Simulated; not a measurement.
# CeSnO3 in P4bm, a phase reached by a soft mode: following an unstable mode

Which phase does CeSnO3 in P4bm, a phase reached by a soft mode fall into along its unstable mode, and how much energy does it gain?

Program: an electronic-structure code. Level of theory: DFT PBEsol, scalar-relativistic, plane waves, PAW; PAW set soft_1. Results are calculated unless marked as measured.

Most raw output is cut from this account.

The structure was built from a prototype and need not be the compound's stable phase.

## (1) Starting point

Symmetry: P4bm, No. 100, tetragonal system. Conventional cell: a = 6.047 Å, b = 6.047 Å, c = 4.442 Å, α = 90.00°, β = 90.00°, γ = 90.00°. Nearest to Sn lie 2 O at 2.13 Å. Nearest to Ce lie 6 O at 2.14 to 2.30 Å. Nearest to O lie 1 Sn at 2.13 Å and 2 Ce at 2.26 Å. O has 2 Ce at 2.14 to 2.30 Å nearest. Farther neighbours and most contacts between anions are not listed.

## (2) Zone-centre response

This phase was reached earlier by freezing in an unstable mode of a structure of higher symmetry and relaxing. Its zone-centre modes can show that it is still unstable.

Contents of input.yaml:

```yaml
crystal:
  lattice:
    - [6.0471053442, 0.0, 0.0]
    - [0.0, 6.0471053442, 0.0]
    - [0.0, 0.0, 4.4418875153]
  atoms:
    - { symbol: Sn, position: [0.5, 0.0, 0.9385525545] }
    - { symbol: Sn, position: [0.0, 0.5, 0.9385525545] }
    - { symbol: Ce, position: [0.0, 0.0, 0.5152696319] }
    - { symbol: Ce, position: [0.5, 0.5, 0.5152696319] }
    - { symbol: O, position: [0.323156156, 0.823156156, 0.6022290602] }
    - { symbol: O, position: [0.676843844, 0.176843844, 0.6022290602] }
    - { symbol: O, position: [0.176843844, 0.323156156, 0.6022290602] }
    - { symbol: O, position: [0.823156156, 0.676843844, 0.6022290602] }
    - { symbol: O, position: [0.0, 0.0, 0.0331553406] }
    - { symbol: O, position: [0.5, 0.5, 0.0331553406] }
kpoints:
  mp_grid: { grid: [6, 6, 6] }
hamiltonian:
  xc: pbesol
  pseudopotentials: { kind: paw, paw: { folder: soft_1 }, xc_functional: pbe }
scf:
  occupations: { method: fixed }
output:
  eigenvalues: true
phonons:
  method: dfpt
  dielectric: true
  rigid_motions: translations
```

Started as:

```sh
dft run input.yaml --threads 8 --pin off --max-ram 16384MiB --backend cpu --events-out ev --progress --plain --runs-dir out
```

Elapsed: 3.2 min, on 8 threads of Intel Xeon 6975P-C (Granite Rapids), shared host; peak memory 4.5 GiB; 21 min of CPU time.

This step gave:

| Item | Value |
| --- | --- |
| gap on the k-mesh | 1.287 eV |
| volume per atom | 16.24 Å³ |
| sum-rule residual before enforcement | 3.06e-5 eV/Å² |
| miss of the charge sum rule | 0.005274 e |
| estimated error of the dielectric tensor | 0.04830 |
| estimated error of the Born charges | 0.04230 e |
| point group | 4mm |
| highest optical mode at the zone centre (no LO-TO term) | 587.5 cm⁻¹ |
| lowest optical zone-centre mode | -67.57 cm⁻¹ |
| mean high-frequency dielectric constant | 7.388 |
| largest Born charge (third of the trace) | 5.867 e |
| top of the zone-centre spectrum with the field | 587.5 cm⁻¹ |

Without the LO-TO term. Patterns of degenerate modes are one choice out of their space. The modes at Γ (shares of kinetic energy by element, %) (negative means imaginary):

| mode | frequency (cm⁻¹) | symmetry | Sn % | Ce % | O % |
| --- | --- | --- | --- | --- | --- |
| 1 | -67.6 | E | 29 | 1 | 70 |
| 2 | -67.6 | E | 29 | 1 | 70 |
| 3 | -48.4 | E | 68 | 8 | 24 |
| 4 | -48.4 | E | 68 | 8 | 24 |
| 5 | 0.0 | acoustic | 39 | 46 | 16 |
| 6 | 0.0 | acoustic | 39 | 46 | 16 |
| 7 | 0.0 | acoustic | 39 | 46 | 16 |
| 8 | 50.7 | E | 25 | 16 | 58 |
| 9 | 50.7 | E | 25 | 16 | 58 |
| 10 | 93.9 | A2 | 0 | 96 | 4 |
| 11 | 98.4 | B2 | 84 | 0 | 16 |
| 12 | 148.0 | A1 | 42 | 51 | 7 |
| 13 | 156.6 | E | 12 | 46 | 42 |
| 14 | 156.6 | E | 12 | 46 | 42 |
| 15 | 193.8 | A1 | 11 | 1 | 88 |
| 16 | 198.8 | E | 2 | 34 | 63 |
| 17 | 198.8 | E | 2 | 34 | 63 |
| 18 | 236.4 | E | 19 | 44 | 37 |
| 19 | 236.4 | E | 19 | 44 | 37 |
| 20 | 248.7 | B2 | 12 | 0 | 88 |
| 21 | 359.7 | E | 5 | 2 | 93 |
| 22 | 359.7 | E | 5 | 2 | 93 |
| 23 | 361.9 | A1 | 4 | 2 | 94 |
| 24 | 363.7 | B1 | 0 | 0 | 100 |
| 25 | 364.4 | A2 | 0 | 3 | 97 |
| 26 | 394.0 | E | 1 | 3 | 96 |
| 27 | 394.0 | E | 1 | 3 | 96 |
| 28 | 423.3 | A1 | 4 | 0 | 95 |
| 29 | 447.3 | B2 | 3 | 0 | 97 |
| 30 | 587.5 | A2 | 0 | 0 | 100 |

Displacements in mode 2 (-67.6 cm⁻¹), the largest set to 1:
```
Sn1  0.02  0.14  0.00
Sn2  0.23 -0.27  0.00
Ce3 -0.04  0.02  0.00
Ce4 -0.04  0.02  0.00
O5  -0.12 -0.01  0.13
O6  -0.12 -0.01 -0.13
O7  -0.22  0.18 -0.39
O8  -0.22  0.18  0.39
O9   0.26  1.00  0.00
O10 -0.65 -0.81  0.00
```

Displacements in mode 27 (394.0 cm⁻¹), the largest set to 1:
```
Sn1  0.06  0.03  0.00
Sn2 -0.06  0.01  0.00
Ce3  0.00 -0.08  0.00
Ce4 -0.03 -0.08  0.00
O5  -0.88  0.18 -0.43
O6  -0.88  0.18  0.43
O7   1.00  0.52 -0.30
O8   1.00  0.52  0.30
O9   0.02 -0.15  0.00
O10 -0.07 -0.13  0.00
```

Before it was imposed, the acoustic sum rule was missed by 3.1e-5 eV/Å² and the charge sum rule by 0.0053 e. Small misses are needed for a sound result but don't prove that mesh and cutoff are converged. The lowest optical mode is imaginary, 67.6i cm⁻¹, so the energy falls along it.

## (3) The mode frozen in, largest atomic shift 0 Å

The mode followed lies at Γ with frequency 67.6i cm⁻¹ and is 2-fold degenerate, the softest among the wavevectors solved. At small amplitude the distorted cell has space group no. 7 by a symmetry search on the positions. The undistorted cell that holds it gives the zero of energy on the same k mesh.

input.yaml, as its differences from that of step 2:

```diff
@@ -22,8 +22,6 @@
 scf:
-  occupations: { method: fixed }
+  occupations: { method: gaussian, width: 0.02 }
 output:
+  forces: true
+  stress: true
   eigenvalues: true
-phonons:
-  method: dfpt
-  dielectric: true
-  rigid_motions: translations
```

It took 4.4 s on 8 threads; peak memory 0.9 GiB; 30 s of CPU time.

Numbers from this step:

* pressure: 0.007005 GPa
* energy from the undistorted cell: 0 meV/atom

At this level the gap is 1.29 eV on the k-mesh of the self-consistent run, which can miss the band edges.

## (4) The mode frozen in, largest atomic shift 0.6 Å

The atoms are moved along the unstable eigenvector, the largest shift by 0.6 Å, with the cell fixed.

input.yaml, the sections that differ from step 3:

```yaml
crystal:
  lattice:
    - [6.0471053442, 0.0, 0.0]
    - [0.0, 6.0471053442, 0.0]
    - [0.0, 0.0, 4.4418875153]
  atoms:
    - { symbol: Sn, position: [0.4778227588, -0.0133903294, 0.9385525545] }
    - { symbol: Sn, position: [0.0221772412, 0.4866096706, 0.9385525545] }
    - { symbol: Ce, position: [-1.64269e-05, 0.0048107139, 0.5152696319] }
    - { symbol: Ce, position: [0.5000164269, 0.5048107139, 0.5152696319] }
    - { symbol: O, position: [0.3331228499, 0.8413472937, 0.5644423441] }
    - { symbol: O, position: [0.6868105379, 0.1950349817, 0.6400157763] }
    - { symbol: O, position: [0.1668771501, 0.3413472937, 0.5644423441] }
    - { symbol: O, position: [0.8131894621, 0.6950349817, 0.6400157763] }
    - { symbol: O, position: [0.0970076467, 0.0208405519, 0.0331553406] }
    - { symbol: O, position: [0.4029923533, 0.5208405519, 0.0331553406] }
# kpoints, hamiltonian, scf, output: as in step 3
```

Wall time 9 s (8 threads); peak memory 1.1 GiB; 66 s of CPU time.

This step gave:

* pressure: -1.810 GPa
* gap on the k-mesh: 0.9175 eV
* energy from the undistorted cell: -8.934 meV/atom

The energy, extrapolated to zero smearing, is -8.93 meV/atom against the undistorted cell.

The run ends at a pressure of -1.81 GPa, with forces up to 0.72 eV/Å.

## (5) Energy along the mode, all amplitudes (two of the runs are shown above)

An imaginary frequency means negative curvature, so the energy should fall and then rise again as anharmonic terms take over.

Numbers from this step:

| Quantity | Value |
| --- | --- |
| depth at the lowest point sampled | 8.934 meV/atom |
| largest atomic shift at that point | 0.6 Å |

The energy from the parent by largest atomic shift:

| largest atomic shift (Å) | energy from the parent (meV/atom) |
| --- | --- |
| 0.000 | 0 |
| 0.040 | -0.076 |
| 0.080 | -0.303 |
| 0.140 | -0.92 |
| 0.220 | -2.23 |
| 0.320 | -4.48 |
| 0.450 | -7.73 |
| 0.600 | -8.93 |

Displacement at unit largest shift by atom:

| atom | x (Å) | y (Å) | z (Å) | size |
| --- | --- | --- | --- | --- |
| Sn1 | -0.22 | -0.14 | 0.00 | 0.26 |
| Sn2 | 0.22 | -0.14 | 0.00 | 0.26 |
| Ce3 | 0.00 | 0.05 | 0.00 | 0.05 |
| Ce4 | 0.00 | 0.05 | 0.00 | 0.05 |
| O5 | 0.10 | 0.18 | -0.28 | 0.35 |
| O6 | 0.10 | 0.18 | 0.28 | 0.35 |
| O7 | -0.10 | 0.18 | -0.28 | 0.35 |
| O8 | -0.10 | 0.18 | 0.28 | 0.35 |
| O9 | 0.98 | 0.21 | 0.00 | 1.00 |
| O10 | -0.98 | 0.21 | 0.00 | 1.00 |

The lowest of the steps tried is the last one, at 0.6 Å, 8.93 meV/atom below the parent; the bottom of the well need not coincide with a step.

## (6) Relaxation from the frozen mode

Starting from the lowest point found, all atoms and the cell are let go, so that strain and other modes of the same symmetry can join in.

input.yaml, as its differences from that of step 4:

```diff
@@ -22,3 +22,3 @@
 scf:
-  occupations: { method: gaussian, width: 0.02 }
+  occupations: { method: fixed }
 output:
@@ -27 +27,6 @@
   eigenvalues: true
+relax:
+  adjacent_minimum: "off"
+  f_tol: 0.002
+  max_steps: 120
+  cell: { stress_tol: 0.03 }
```

The job ended after 2.6 min (8 threads; peak memory 1.1 GiB; 19 min of CPU time).

Relaxation path:

| step | energy less that of the first step (eV) | largest force component (eV/Å) | pressure (GPa) | volume (Å³) |
| --- | --- | --- | --- | --- |
| 1 | 0.0000 | 0.6942 | -1.81 | 162.43 |
| 2 | -0.0809 | 0.4620 | 1.68 | 154.47 |
| 3 | -0.1865 | 0.2752 | 0.24 | 157.85 |
| 4 | -0.2393 | 0.3507 | -0.59 | 158.55 |
| 5 | -0.2574 | 0.6501 | 1.01 | 155.71 |
| 6 | -0.2908 | 0.1683 | 0.71 | 157.07 |
| 7 | -0.2918 | 0.1514 | 0.35 | 158.48 |
| 8 | -0.2975 | 0.0870 | -0.57 | 158.83 |
| 9 | -0.3056 | 0.0666 | 0.03 | 158.46 |
| 10 | -0.3073 | 0.0193 | -0.10 | 158.51 |
| 11 | -0.3076 | 0.0068 | 0.03 | 158.42 |
| 12 | -0.3076 | 0.0015 | 0.00 | 158.44 |
| 13* | -0.3050 | 0.0017 | -0.04 | 158.44 |
| 14 | -0.3056 | 0.0200 | -0.01 | 158.18 |
| 15 | -0.3061 | 0.0119 | 0.04 | 158.01 |
| 16 | -0.3062 | 0.0052 | -0.01 | 157.96 |
| 17 | -0.3063 | 0.0025 | 0.01 | 157.91 |
| 18 | -0.3063 | 0.0013 | 0.00 | 157.92 |
| 19* | -0.3054 | 0.0013 | -0.01 | 157.92 |

Relaxation steps marked * repeat the geometry before them on a plane-wave basis chosen anew for their cell, so energy and pressure can jump there.

Forces are held to the 2 operations that the run works with; a distortion that breaks them can't arise in this run.

| cell as run | before | after | change |
| --- | --- | --- | --- |
| a (Å) | 6.047 | 5.741 | -5.1 % |
| b (Å) | 6.047 | 6.130 | +1.4 % |
| c (Å) | 4.442 | 4.488 | +1.0 % |
| α (°) | 90.00 | 89.37 | -0.7 % |
| volume (Å³/atom) | 16.24 | 15.79 | -2.8 % |

The atoms that moved most (Å, as changes of fractional coordinates times the final cell):

| atom | dx | dy | dz | length |
| --- | --- | --- | --- | --- |
| Sn1 | -0.048 | -0.267 | 0.148 | 0.309 |
| Sn2 | 0.048 | -0.267 | 0.148 | 0.309 |
| O10 | -0.065 | 0.209 | -0.050 | 0.225 |
| O9 | 0.065 | 0.209 | -0.050 | 0.225 |
| O8 | -0.003 | 0.051 | -0.035 | 0.062 |
| O6 | 0.003 | 0.051 | -0.035 | 0.062 |
| Ce4 | 0.053 | 0.005 | -0.019 | 0.056 |
| Ce3 | -0.053 | 0.005 | -0.019 | 0.056 |

Numbers from this step:

* pressure: -0.006727 GPa
* gap on the k-mesh: 0.9674 eV
* volume per atom: 15.79 Å³

The distorted start has space group Pc; the relaxation ends in Pc.

## (7) The new phase in its own primitive cell

The relaxed structure is symmetrised, reduced to its primitive cell and relaxed tightly, as its phonons need.

Contents of input.yaml:

```yaml
crystal:
  lattice:
    - [4.4881814975, 0.0, 0.0]
    - [0.0, 5.7407536654, 0.0]
    - [-0.0678482855, 0.0, 6.1291849316]
  atoms:
    - { symbol: Sn, position: [0.0280730749, 0.2804550109, 0.942969585] }
    - { symbol: Sn, position: [0.0280730749, 0.7195449891, 0.442969585] }
    - { symbol: Ce, position: [0.4889641628, 0.7592082209, 0.0055694747] }
    - { symbol: Ce, position: [0.4889641628, 0.2407917791, 0.5055694747] }
    - { symbol: O, position: [0.4454673285, 0.4184852998, 0.8416510541] }
    - { symbol: O, position: [0.3678786571, 0.0626575536, 0.2033895429] }
    - { symbol: O, position: [0.4454673285, 0.5815147002, 0.3416510541] }
    - { symbol: O, position: [0.3678786571, 0.9373424464, 0.7033895429] }
    - { symbol: O, position: [0.9781811293, 0.6416928345, 0.0550635551] }
    - { symbol: O, position: [0.9781811293, 0.3583071655, 0.5550635551] }
kpoints:
  mp_grid: { grid: [6, 6, 6] }
hamiltonian:
  xc: pbesol
  pseudopotentials: { kind: paw, paw: { folder: soft_1 }, xc_functional: pbe }
scf:
  occupations: { method: fixed }
output:
  forces: true
  stress: true
  eigenvalues: true
relax:
  adjacent_minimum: "off"
  f_tol: 0.001
  max_steps: 60
  cell: { stress_tol: 0.01 }
```

The job ended after 36 s (8 threads; peak memory 1.1 GiB).

Little changed from the start: no atom moved by 0.005 Å and no cell edge by 0.1 %.

This step gave:

```yaml
pressure: 6.13e-4 GPa
gap_on_the_k_mesh: 0.9660 eV
direct_gap_on_mesh: 0.9857 eV
```

The largest force component left is 0.83 meV/Å and the pressure is 0.001 GPa, within the tolerances set. The cell now holds 15.79 Å³/atom.

## (8) Modes of the new phase

A relaxed structure may still be a saddle point, so its zone-centre modes are computed. The response to a homogeneous field gives the Born charges and the dielectric tensor.

Contents of input.yaml:

```yaml
crystal:
  lattice:
    - [4.4884568398, 0.0, -0.0005576443]
    - [0.0, 5.7392946708, 0.0]
    - [-0.0686139824, 0.0, 6.1297916838]
  atoms:
    - { symbol: Sn, position: [0.0281005185, 0.2804077724, 0.9429118162] }
    - { symbol: Sn, position: [0.0281005185, 0.7195922276, 0.4429118162] }
    - { symbol: Ce, position: [0.4889788144, 0.7592140278, 0.0056090924] }
    - { symbol: Ce, position: [0.4889788144, 0.2407859722, 0.5056090924] }
    - { symbol: O, position: [0.4454592071, 0.4184502778, 0.841673914] }
    - { symbol: O, position: [0.3678339719, 0.0627499013, 0.2033673929] }
    - { symbol: O, position: [0.4454592071, 0.5815497222, 0.341673914] }
    - { symbol: O, position: [0.3678339719, 0.9372500987, 0.7033673929] }
    - { symbol: O, position: [0.9781918407, 0.6416162622, 0.0550809963] }
    - { symbol: O, position: [0.9781918407, 0.3583837378, 0.5550809963] }
kpoints:
  mp_grid: { grid: [6, 6, 6] }
hamiltonian:
  xc: pbesol
  pseudopotentials: { kind: paw, paw: { folder: soft_1 }, xc_functional: pbe }
scf:
  occupations: { method: fixed }
output:
  eigenvalues: true
phonons:
  method: dfpt
  dielectric: true
  rigid_motions: translations
```

It took 4.5 min on 8 threads; peak memory 4.5 GiB; 30 min of CPU time.

Numbers from this step:

```yaml
sum_rule_residual_before_enforcement: 1.48e-4 eV/Å²
miss_of_the_charge_sum_rule: 0.01656 e
estimated_error_of_the_dielectric_tensor: 0.04123
estimated_error_of_the_born_charges: 0.02689 e
point_group: m
highest_optical_mode_at_the_zone_centre_no_lo_to_term: 603.6 cm⁻¹
lowest_optical_zone_centre_mode: -76.08 cm⁻¹
mean_high_frequency_dielectric_constant: 8.298
largest_born_charge_third_of_the_trace: 6.067 e
top_of_the_zone_centre_spectrum_with_the_field: 604.2 cm⁻¹
```

[end of part 1 of 2]

[Logs are printed without paths, hosts, clocks, repeated set-up lines and the standing remarks that a program may print on its own settings, such as how far it seeks lower states.]

[Hosts, paths, dates, database ids (printed as entryN), source tags and the programs' standing remarks are cut or masked in the printed files.]
